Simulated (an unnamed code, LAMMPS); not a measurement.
# Relaxing a frame of liquid (Rb,Cs)F from 760 K (72 atoms), part 2 of 3

How does a frame of liquid (Rb,Cs)F from 760 K (72 atoms) relax, and what do bonds, charges and levels look like afterwards?

unnamed code; Kohn-Sham DFT, revPBE, PAW (set soft_2), plane waves.

The cell: 18 Rb, 18 Cs and 36 F. The network of bonds at the start is that of the classical potential that made the cell. The ion parameters were fitted for water, not for melts. Only the Γ point is sampled, in a cell whose shortest periodic width is 13 Å. Spin–orbit coupling is left out.

So far. Step 3 (Single point at the start): The r.m.s. force component of 0.36 eV/Å and the pressure of 1.7 GPa set the starting point.

## Step 4: Cell and atoms relaxed

The cell is relaxed with the atoms, since the starting lattice needn't suit this functional.

File input.yaml:

```yaml
crystal:
  lattice:
    - [13.1917, 0.0, 0.0]
    - [0.0, 13.1917, 0.0]
    - [0.0, 0.0, 13.1917]
  atoms:
    [... the 72 atom lines of step 3 ...]
kpoints:
  mp_grid: { grid: [1, 1, 1] }
hamiltonian:
  xc: revpbe
scf:
  occupations: { method: fixed }
output:
  forces: true
relax:
  f_tol: 0.03
  max_steps: 200
  cell: {}
```

The run is started by

```console
$ dft run input.yaml --threads 4 --pin off --max-ram 8192MiB --backend cpu --events-out ev --progress --plain --runs-dir out
```

Numbers of over 12 decimals in the logs are rounded to 6 here.

The program printed:

```text
[...]
Crystal: 72 atoms, lattice volume = 2295.632 Å³
Basis set: ecut = 420 eV, 44713 PW (Γ), exchange–correlation on 180×180×180 points (8 copies of the dense FFT grid, shifted against one another)
Bands: 360, of which v1, the nominal top of the filled ones, is band 288 counted from 1 (287 counted from 0)
Symmetry: 1 space group operations
[...]
k-points: 1
[...]
SCF iter   1: F=—  HF=-190330.242887 eV  |F-HF|=—  |Δ(HF+E_count)|=         —  Δρ=2.85e-3  dr2=2.17e-1  ethr=1.77e-3  ⟨swp⟩=5.0  Hψ=1202  notcnv=0  defer=67
[...]
SCF iter   9: F=-190330.211975 eV  HF=-190330.211975 eV  |F-HF|=1.65e-8  |Δ(HF+E_count)|=   2.46e-7  Δρ=1.44e-6  dr2=5.09e-8  ethr=1.74e-11  ⟨swp⟩=3.0  Hψ=1324  notcnv=0
SCF 1 converged in 9 iterations: F = -190330.211975 eV  dr2 = 5.09e-8
[...]
relax step   1: F+E_penalty+E_count = -190330.21197452 eV  Δ(F+E_penalty+E_count) = +0.000e0 eV  max|allowed force component| = 1.320e0 eV/Å  Δτ_max = 0.0000 Å  P = +1.681 GPa  Ω = 2295.632 Å³  (9 SCF iters, dr2 threshold 1.00e-7 eV, accepted)
[... from here on, the SCF cycles and remarks between the steps are left out ...]
relax step   2: F+E_penalty+E_count = -190333.43541556 eV  Δ(F+E_penalty+E_count) = -3.223e0 eV  max|allowed force component| = 4.487e-1 eV/Å  Δτ_max = 0.1941 Å  P = +0.074 GPa  Ω = 2420.852 Å³  energy of the carried Pulay correction = -1.322e-1 eV  (7 SCF iters, dr2 threshold 7.20e-6 eV, accepted)
relax step   3: F+E_penalty+E_count = -190334.64179789 eV  Δ(F+E_penalty+E_count) = -1.206e0 eV  max|allowed force component| = 2.280e-1 eV/Å  Δτ_max = 0.1942 Å  P = -0.126 GPa  Ω = 2423.223 Å³  energy of the carried Pulay correction = -1.347e-1 eV  (8 SCF iters, dr2 threshold 7.20e-6 eV, accepted)
relax step   4: F+E_penalty+E_count = -190335.32650412 eV  Δ(F+E_penalty+E_count) = -6.847e-1 eV  max|allowed force component| = 1.650e-1 eV/Å  Δτ_max = 0.1950 Å  P = -0.088 GPa  Ω = 2400.879 Å³  energy of the carried Pulay correction = -1.116e-1 eV  (8 SCF iters, dr2 threshold 3.25e-6 eV, accepted)
relax step   5: F+E_penalty+E_count = -190335.66843112 eV  Δ(F+E_penalty+E_count) = -3.419e-1 eV  max|allowed force component| = 1.670e-1 eV/Å  Δτ_max = 0.1920 Å  P = -0.003 GPa  Ω = 2379.947 Å³  energy of the carried Pulay correction = -8.980e-2 eV  (8 SCF iters, dr2 threshold 1.70e-6 eV, accepted)
relax step   6: F+E_penalty+E_count = -190335.83531487 eV  Δ(F+E_penalty+E_count) = -1.669e-1 eV  max|allowed force component| = 9.184e-2 eV/Å  Δτ_max = 0.1957 Å  P = +0.012 GPa  Ω = 2369.312 Å³  energy of the carried Pulay correction = -7.866e-2 eV  (8 SCF iters, dr2 threshold 1.74e-6 eV, accepted)
relax step   7: F+E_penalty+E_count = -190335.95575508 eV  Δ(F+E_penalty+E_count) = -1.204e-1 eV  max|allowed force component| = 6.834e-2 eV/Å  Δτ_max = 0.2000 Å  P = +0.025 GPa  Ω = 2361.675 Å³  energy of the carried Pulay correction = -7.062e-2 eV  (8 SCF iters, dr2 threshold 5.27e-7 eV, accepted)
relax step   8: F+E_penalty+E_count = -190336.04414137 eV  Δ(F+E_penalty+E_count) = -8.839e-2 eV  max|allowed force component| = 5.634e-2 eV/Å  Δτ_max = 0.1971 Å  P = +0.024 GPa  Ω = 2360.071 Å³  energy of the carried Pulay correction = -6.893e-2 eV  (9 SCF iters, dr2 threshold 2.92e-7 eV, accepted)
relax step   9: F+E_penalty+E_count = -190336.05392574 eV  Δ(F+E_penalty+E_count) = -9.784e-3 eV  max|allowed force component| = 2.525e-1 eV/Å  Δτ_max = 0.1986 Å  P = +0.021 GPa  Ω = 2361.587 Å³  energy of the carried Pulay correction = -7.053e-2 eV  (9 SCF iters, dr2 threshold 1.98e-7 eV, accepted)
relax step  10: F+E_penalty+E_count = -190336.14125278 eV  Δ(F+E_penalty+E_count) = -8.733e-2 eV  max|allowed force component| = 4.558e-2 eV/Å  Δτ_max = 0.2000 Å  P = +0.006 GPa  Ω = 2362.009 Å³  energy of the carried Pulay correction = -7.097e-2 eV  (8 SCF iters, dr2 threshold 3.98e-6 eV, accepted)
relax step  11: F+E_penalty+E_count = -190336.18292963 eV  Δ(F+E_penalty+E_count) = -4.168e-2 eV  max|allowed force component| = 3.680e-2 eV/Å  Δτ_max = 0.1950 Å  P = -0.001 GPa  Ω = 2361.366 Å³  energy of the carried Pulay correction = -7.029e-2 eV  (10 SCF iters, dr2 threshold 1.30e-7 eV, accepted)
relax step  12: F+E_penalty+E_count = -190336.20353711 eV  Δ(F+E_penalty+E_count) = -2.061e-2 eV  max|allowed force component| = 8.420e-2 eV/Å  Δτ_max = 0.1900 Å  P = +0.011 GPa  Ω = 2360.101 Å³  energy of the carried Pulay correction = -6.896e-2 eV  (9 SCF iters, dr2 threshold 8.47e-8 eV, accepted)
relax step  13: F+E_penalty+E_count = -190336.22142924 eV  Δ(F+E_penalty+E_count) = -1.789e-2 eV  max|allowed force component| = 5.009e-2 eV/Å  Δτ_max = 0.0782 Å  P = -0.004 GPa  Ω = 2360.377 Å³  energy of the carried Pulay correction = -6.925e-2 eV  (8 SCF iters, dr2 threshold 4.43e-7 eV, accepted)
relax step  14: F+E_penalty+E_count = -190336.25407837 eV  Δ(F+E_penalty+E_count) = -3.265e-2 eV  max|allowed force component| = 2.778e-2 eV/Å  Δτ_max = 0.2000 Å  P = -0.003 GPa  Ω = 2361.153 Å³  energy of the carried Pulay correction = -7.007e-2 eV  (8 SCF iters, dr2 threshold 1.57e-7 eV, accepted)
[...]
relax step  25: F+E_penalty+E_count = -190336.55489832 eV  Δ(F+E_penalty+E_count) = -3.134e-2 eV  max|allowed force component| = 3.939e-2 eV/Å  Δτ_max = 0.2000 Å  P = +0.007 GPa  Ω = 2349.673 Å³  energy of the carried Pulay correction = -5.793e-2 eV  (10 SCF iters, dr2 threshold 1.12e-7 eV, accepted)
relax step  26: F+E_penalty+E_count = -190336.58876643 eV  Δ(F+E_penalty+E_count) = -3.387e-2 eV  max|allowed force component| = 4.778e-2 eV/Å  Δτ_max = 0.1950 Å  P = +0.011 GPa  Ω = 2346.248 Å³  energy of the carried Pulay correction = -5.430e-2 eV  (9 SCF iters, dr2 threshold 9.70e-8 eV, accepted)
relax step  27: F+E_penalty+E_count = -190336.61527350 eV  Δ(F+E_penalty+E_count) = -2.651e-2 eV  max|allowed force component| = 6.835e-2 eV/Å  Δτ_max = 0.1920 Å  P = -0.003 GPa  Ω = 2346.970 Å³  energy of the carried Pulay correction = -5.507e-2 eV  (8 SCF iters, dr2 threshold 1.43e-7 eV, accepted)
relax step  28: F+E_penalty+E_count = -190336.52971596 eV  Δ(F+E_penalty+E_count) = +8.556e-2 eV  max|allowed force component| = 1.728e-1 eV/Å  Δτ_max = 0.1978 Å  P = -0.002 GPa  Ω = 2346.256 Å³  energy of the carried Pulay correction = -5.431e-2 eV  (8 SCF iters, dr2 threshold 2.92e-7 eV, rejected (line search))
relax step  29: F+E_penalty+E_count = -190336.65112250 eV  Δ(F+E_penalty+E_count) = -3.585e-2 eV  max|allowed force component| = 2.958e-2 eV/Å  Δτ_max = 0.0989 Å  P = +0.001 GPa  Ω = 2344.656 Å³  energy of the carried Pulay correction = -5.261e-2 eV  (12 SCF iters, accepted)
relax step  30: F+E_penalty+E_count = -190336.67216278 eV  Δ(F+E_penalty+E_count) = -2.104e-2 eV  max|allowed force component| = 2.377e-2 eV/Å  Δτ_max = 0.0972 Å  P = +0.004 GPa  Ω = 2343.136 Å³  energy of the carried Pulay correction = -5.100e-2 eV  (11 SCF iters, accepted)
relax step  31: F+E_penalty+E_count = -190336.76437366 eV  Δ(F+E_penalty+E_count) = -9.221e-2 eV  max|allowed force component| = 2.378e-2 eV/Å  Δτ_max = 0.0000 Å  P = +0.076 GPa  Ω = 2343.136 Å³  stress off target by 1.61e-1 GPa  SCF on the basis re-selected at this cell (its energy is not comparable with the rows above)  (7 SCF iters)
relax step  32: F+E_penalty+E_count = -190336.78282910 eV  Δ(F+E_penalty+E_count) = -1.846e-2 eV  max|allowed force component| = 3.210e-2 eV/Å  Δτ_max = 0.1455 Å  P = +0.039 GPa  Ω = 2348.168 Å³  energy of the carried Pulay correction = -5.184e-3 eV  (9 SCF iters, dr2 threshold 6.46e-8 eV, accepted)
relax step  33: F+E_penalty+E_count = -190336.79633961 eV  Δ(F+E_penalty+E_count) = -1.351e-2 eV  max|allowed force component| = 3.491e-2 eV/Å  Δτ_max = 0.1970 Å  P = -0.013 GPa  Ω = 2355.867 Å³  energy of the carried Pulay correction = -1.330e-2 eV  (8 SCF iters, dr2 threshold 6.44e-8 eV, accepted)
relax step  34: F+E_penalty+E_count = -190336.80644452 eV  Δ(F+E_penalty+E_count) = -1.010e-2 eV  max|allowed force component| = 4.157e-2 eV/Å  Δτ_max = 0.1950 Å  P = -0.049 GPa  Ω = 2360.440 Å³  energy of the carried Pulay correction = -1.826e-2 eV  (9 SCF iters, dr2 threshold 7.62e-8 eV, accepted)
relax step  35: F+E_penalty+E_count = -190336.80141517 eV  Δ(F+E_penalty+E_count) = +5.029e-3 eV  max|allowed force component| = 1.211e-1 eV/Å  Δτ_max = 0.1941 Å  P = +0.042 GPa  Ω = 2344.921 Å³  energy of the carried Pulay correction = -1.996e-3 eV  (10 SCF iters, dr2 threshold 1.08e-7 eV, rejected (line search))
relax step  36: F+E_penalty+E_count = -190336.83846053 eV  Δ(F+E_penalty+E_count) = -3.202e-2 eV  max|allowed force component| = 2.222e-2 eV/Å  Δτ_max = 0.0948 Å  P = -0.006 GPa  Ω = 2352.024 Å³  energy of the carried Pulay correction = -9.325e-3 eV  (11 SCF iters, accepted)
relax step  37: F+E_penalty+E_count = -190336.85126801 eV  Δ(F+E_penalty+E_count) = -1.281e-2 eV  max|allowed force component| = 2.222e-2 eV/Å  Δτ_max = 0.0000 Å  P = -0.001 GPa  Ω = 2352.024 Å³  stress off target by 3.58e-2 GPa  SCF on the basis re-selected at this cell (its energy is not comparable with the rows above)  (7 SCF iters)
[...]
SCF converged after 7 iterations
Free energy (F): -190336.851268 eV
[...]
Internal energy: -190336.851268 eV  (E = F + TS)
E sigma→0 (E₀):  -190336.851268 eV
Fermi energy:    0.917968 eV
[...]
--- Forces (eV/Å), atoms counted from 1 ---
  atom   1  Rb     0.00113644     0.00490804     0.00759535
  atom   2  Rb    -0.00084619    -0.00681760     0.00577515
  atom   3  Rb     0.00370870    -0.00870815    -0.00216319
  atom   4  Rb    -0.00500129    -0.00261835     0.00365653
  atom   5  Rb    -0.00243483     0.00883099     0.00520142
  atom   6  Rb     0.00848540    -0.00616736    -0.01352062
  atom   7  Rb     0.00636090     0.00131658    -0.00283525
  atom   8  Rb    -0.01096277    -0.00171355     0.00539397
  atom   9  Rb     0.00590353     0.00057555    -0.00259853
  atom  10  Rb    -0.01394961     0.00113478     0.01196158
  atom  11  Rb    -0.00469471    -0.00012886    -0.00853118
  atom  12  Rb     0.00796262    -0.00187085    -0.01368216
  atom  13  Rb     0.00047978    -0.00078334    -0.00509148
  atom  14  Rb    -0.00432098     0.00001865    -0.00143310
[...]
atom  71  F     -0.00290514     0.00082933     0.00598951
  atom  72  F      0.00257090     0.00447167     0.00403054
  max |Σ_I F_I| component: 3.82e-6 eV/Å
--- Stress (GPa, compression-positive) ---
        0.014316      -0.017622       0.013819
       -0.017622       0.009407      -0.013924
        0.013819      -0.013924      -0.026543
  P = ⅓ Tr σ = -0.0009 GPa (-0.009 kbar)
--- Relaxed structure (35 steps of the walk, 33 accepted, 2 SCFs on fresh bases) ---
  F+E_penalty+E_count = -190336.85126801 eV   max|allowed force component| = 2.222e-2 eV/Å   (the final SCF, on the basis selected at the relaxed cell)
  cell:  # Å, volume = 2352.0236 Å³
    - [13.401312, -0.216678, -0.083951]
    - [-0.216678, 13.529879, 0.090247]
    - [-0.083951, 0.090247, 12.976275]
  atoms:
    - { symbol: Rb, position: [0.600649, 0.558127, 0.347473] }
    - { symbol: Rb, position: [0.729831, 0.855437, 0.457903] }
    - { symbol: Rb, position: [0.992489, 0.329649, 0.734462] }
    - { symbol: Rb, position: [0.975260, 0.888466, 0.041489] }
[...]
- { symbol: F, position: [0.993856, 0.140631, 0.821259] }
```

Elapsed: 11 min, on 4 threads of Arm Neoverse V2, shared host; peak memory 2.5 GiB.

Step by step (22 of 37):

| step | energy less that of the first step (eV) | largest force component (eV/Å) | pressure (GPa) | volume (Å³) |
| --- | --- | --- | --- | --- |
| 1 | 0.0000 | 1.3196 | 1.68 | 2295.63 |
| 3 | -4.4298 | 0.2280 | -0.13 | 2423.22 |
| 4 | -5.1145 | 0.1650 | -0.09 | 2400.88 |
| 6 | -5.6233 | 0.0918 | 0.01 | 2369.31 |
| 8 | -5.8322 | 0.0563 | 0.02 | 2360.07 |
| 10 | -5.9293 | 0.0456 | 0.01 | 2362.01 |
| 11 | -5.9710 | 0.0368 | 0.00 | 2361.37 |
| 13 | -6.0095 | 0.0501 | 0.00 | 2360.38 |
| 15 | -6.0656 | 0.0412 | 0.00 | 2361.58 |
| 16 | -6.0856 | 0.0363 | 0.01 | 2362.89 |
| 18 | -6.1097 | 0.0789 | 0.00 | 2367.43 |
| 20 | -6.1833 | 0.1239 | 0.02 | 2364.06 |
| 22 | -6.2296 | 0.1295 | 0.00 | 2366.19 |
| 23 | -6.2820 | 0.0246 | 0.01 | 2358.41 |
| 25 | -6.3429 | 0.0394 | 0.01 | 2349.67 |
| 27 | -6.4033 | 0.0683 | 0.00 | 2346.97 |
| 28 | -6.3177 | 0.1728 | 0.00 | 2346.26 |
| 30 | -6.4602 | 0.0238 | 0.00 | 2343.14 |
| 32 | -6.5709 | 0.0321 | 0.04 | 2348.17 |
| 34 | -6.5945 | 0.0416 | -0.05 | 2360.44 |
| 35 | -6.5894 | 0.1211 | 0.04 | 2344.92 |
| 37* | -6.6393 | 0.0222 | 0.00 | 2352.02 |

Relaxation steps marked * repeat the geometry before them on a plane-wave basis chosen anew for their cell, so energy and pressure can jump there. Other such steps can lie between the rows shown. Relaxation steps 28, 35 were tried and not accepted.

| cell as run | before | after | change |
| --- | --- | --- | --- |
| a (Å) | 13.192 | 13.403 | +1.6 % |
| b (Å) | 13.192 | 13.532 | +2.6 % |
| c (Å) | 13.192 | 12.977 | -1.6 % |
| α (°) | 90.00 | 89.21 | -0.9 % |
| β (°) | 90.00 | 90.74 | +0.8 % |
| γ (°) | 90.00 | 91.85 | +2.1 % |
| volume (Å³/atom) | 31.88 | 32.67 | +2.5 % |

The atoms that moved most (Å, as changes of fractional coordinates times the final cell):

| atom | dx | dy | dz | length |
| --- | --- | --- | --- | --- |
| F48 | -0.609 | -1.598 | -1.442 | 2.236 |
| F44 | 1.983 | 0.787 | 0.312 | 2.157 |
| F39 | 0.709 | -0.785 | -1.816 | 2.101 |
| F47 | -1.842 | -0.466 | 0.882 | 2.095 |
| F43 | 1.470 | -0.561 | 1.296 | 2.039 |
| F70 | -0.985 | 1.396 | -0.748 | 1.865 |
| F42 | 0.256 | 1.138 | -0.862 | 1.450 |
| Rb16 | -0.781 | -1.161 | 0.000 | 1.399 |

The relaxation changed the energy by -92.2 meV/atom, and atoms moved by 0.93 Å r.m.s., 2.2 Å at most.

## Step 5: Structure statistics after relaxation

Bonds before and after, by the cutoffs listed below:

| pair | bonds before | bonds after | mean before (Å) | mean after (Å) | spread before (Å) | spread after (Å) |
| --- | --- | --- | --- | --- | --- | --- |
| F-Cs | 85 | 86 | 2.946 | 3.046 | 0.230 | 0.142 |
| F-Rb | 79 | 82 | 2.887 | 2.892 | 0.209 | 0.123 |

Density 3.26 g/cm³, 32.67 Å³ an atom.

g(r), total and by pair (bins of 0.2 Å):

| r (Å) | total | F-F | F-Cs | F-Rb | Cs-Cs | Cs-Rb | Rb-Rb |
| --- | --- | --- | --- | --- | --- | --- | --- |
| 2.60 | 0.15 | 0.00 | 0.00 | 0.60 | 0.00 | 0.00 | 0.00 |
| 2.80 | 2.27 | 0.00 | 1.41 | 7.66 | 0.00 | 0.00 | 0.00 |
| 3.00 | 3.45 | 0.00 | 8.41 | 5.38 | 0.00 | 0.00 | 0.00 |
| 3.20 | 0.92 | 0.00 | 3.12 | 0.56 | 0.00 | 0.00 | 0.00 |
| 3.40 | 0.18 | 0.00 | 0.37 | 0.36 | 0.00 | 0.00 | 0.00 |
| 3.60 | 0.31 | 0.44 | 0.45 | 0.34 | 0.00 | 0.00 | 0.00 |
| 3.80 | 0.75 | 1.69 | 0.41 | 0.10 | 0.38 | 0.81 | 1.21 |
| 4.00 | 1.38 | 2.34 | 0.09 | 0.27 | 2.50 | 2.52 | 3.64 |
| 4.20 | 1.23 | 1.79 | 0.24 | 0.08 | 2.92 | 2.96 | 2.27 |
| 4.40 | 1.23 | 2.17 | 0.15 | 0.59 | 2.10 | 1.95 | 2.06 |
| 4.60 | 1.09 | 1.97 | 0.34 | 0.34 | 2.19 | 1.65 | 1.35 |
| 4.80 | 1.02 | 1.20 | 0.44 | 0.50 | 1.26 | 1.75 | 2.98 |
| 5.00 | 1.03 | 1.49 | 0.80 | 0.74 | 1.40 | 1.04 | 0.93 |
| 5.20 | 0.85 | 0.91 | 0.69 | 0.74 | 1.08 | 1.07 | 1.08 |
| 5.40 | 0.90 | 1.04 | 0.69 | 0.90 | 1.39 | 0.79 | 0.99 |
| 5.60 | 1.00 | 0.73 | 1.43 | 1.21 | 1.11 | 0.55 | 0.36 |
| 5.80 | 0.85 | 0.61 | 0.99 | 1.07 | 1.02 | 0.61 | 0.69 |
| 6.00 | 1.11 | 0.48 | 1.80 | 1.68 | 0.65 | 0.57 | 0.16 |
| 6.20 | 0.97 | 0.83 | 1.23 | 1.27 | 0.30 | 0.75 | 0.45 |
| 6.40 | 1.17 | 0.49 | 1.94 | 1.69 | 0.29 | 0.77 | 0.28 |

Bonds by pair of elements; cutoffs follow the first minimum of g(r), held within bounds set by covalent radii, and pairs that aren't listed don't count as bonded:

| pair A-B | cutoff (Å) | bonds | mean length (Å) | spread (Å) | shortest (Å) | B about A | A about B |
| --- | --- | --- | --- | --- | --- | --- | --- |
| F-Cs | 3.52 | 86 | 3.05 | 0.142 | 2.83 | 2.39 | 4.78 |
| F-Rb | 3.38 | 82 | 2.89 | 0.123 | 2.69 | 2.28 | 4.56 |

How many atoms have how many bonded neighbours:

| element | mean | 3 | 4 | 5 | 6 |
| --- | --- | --- | --- | --- | --- |
| Cs | 4.78 | 2 | 2 | 12 | 2 |
| F | 4.67 | 0 | 15 | 18 | 3 |
| Rb | 4.56 | 0 | 8 | 10 | 0 |

Bond angles, per cent of each kind in bins of 5°:

| angle (°) | F-Cs-F | Cs-F-Rb | F-Rb-F | Cs-F-Cs | Rb-F-Rb |
| --- | --- | --- | --- | --- | --- |
| 70–75 | 2.4 | 1.8 | 0.7 | 2.4 | 0.0 |
| 75–80 | 8.9 | 3.7 | 5.4 | 6.1 | 8.5 |
| 80–85 | 14.3 | 11.7 | 10.8 | 14.6 | 9.9 |
| 85–90 | 12.5 | 14.8 | 16.2 | 15.9 | 15.5 |
| 90–95 | 8.9 | 12.3 | 8.1 | 13.4 | 8.5 |
| 95–100 | 7.7 | 10.5 | 11.5 | 8.5 | 7.0 |
| 100–105 | 7.7 | 8.0 | 8.1 | 3.7 | 8.5 |
| 105–110 | 5.9 | 4.3 | 4.7 | 4.9 | 2.8 |
| 110–115 | 2.4 | 3.1 | 3.4 | 1.2 | 7.0 |
| 115–120 | 3.6 | 3.7 | 6.8 | 4.9 | 7.0 |
| 120–125 | 2.4 | 3.1 | 2.0 | 2.4 | 8.5 |
| 125–130 | 3.6 | 2.5 | 2.0 | 4.9 | 4.2 |
| 130–135 | 3.0 | 2.5 | 5.4 | 6.1 | 0.0 |
| 135–140 | 3.6 | 3.7 | 2.0 | 0.0 | 1.4 |
| 140–145 | 0.6 | 0.6 | 2.7 | 2.4 | 2.8 |
| 145–150 | 0.6 | 1.8 | 1.4 | 2.4 | 1.4 |
| 150–155 | 2.4 | 0.0 | 2.0 | 1.2 | 0.0 |
| 155–160 | 1.2 | 1.2 | 1.4 | 1.2 | 2.8 |
| 160–165 | 2.4 | 3.1 | 2.0 | 1.2 | 1.4 |
| 165–170 | 2.4 | 2.5 | 2.0 | 1.2 | 0.0 |
| 170–175 | 2.4 | 4.3 | 0.7 | 1.2 | 0.0 |
| 175–180 | 1.2 | 0.6 | 0.7 | 0.0 | 2.8 |

Bond angles (no mean is given where the spread exceeds 20°):

| angle | count | mean (°) | spread (°) |
| --- | --- | --- | --- |
| F-Cs-F | 168 | - | - |
| Cs-F-Rb | 162 | - | - |
| F-Rb-F | 148 | - | - |
| Cs-F-Cs | 82 | - | - |
| Rb-F-Rb | 71 | - | - |

Bond length by coordination (bonds to H left out):

| element | coordination | atoms | mean bond length (Å) |
| --- | --- | --- | --- |
| Cs | 3 | 2 | 2.91 |
| Cs | 4 | 2 | 2.94 |
| Cs | 5 | 12 | 3.06 |
| Cs | 6 | 2 | 3.10 |
| F | 4 | 15 | 2.89 |
| F | 5 | 18 | 3.00 |
| F | 6 | 3 | 3.06 |
| Rb | 4 | 8 | 2.86 |
| Rb | 5 | 10 | 2.91 |

For some of the pairs, g(r) has its first main peak near 3.0 Å (F-Cs), 2.9 Å (F-Rb), 4.2 Å (Cs-Cs), 4.1 Å (Cs-Rb) and 4.0 Å (Rb-Rb). With the cutoffs above, 67 % of Cs atoms have 5, 50 % of F atoms have 5 and 56 % of Rb atoms have 5 bonded neighbours.

(Part 2 of 3 ends here.)

[Logs are printed without paths, hosts, clocks, repeated set-up lines and the standing remarks that a program may print on its own settings, such as how far it seeks lower states.]

[Hosts, paths, dates, database ids (printed as entryN), source tags and the programs' standing remarks are cut or masked in the printed files.]
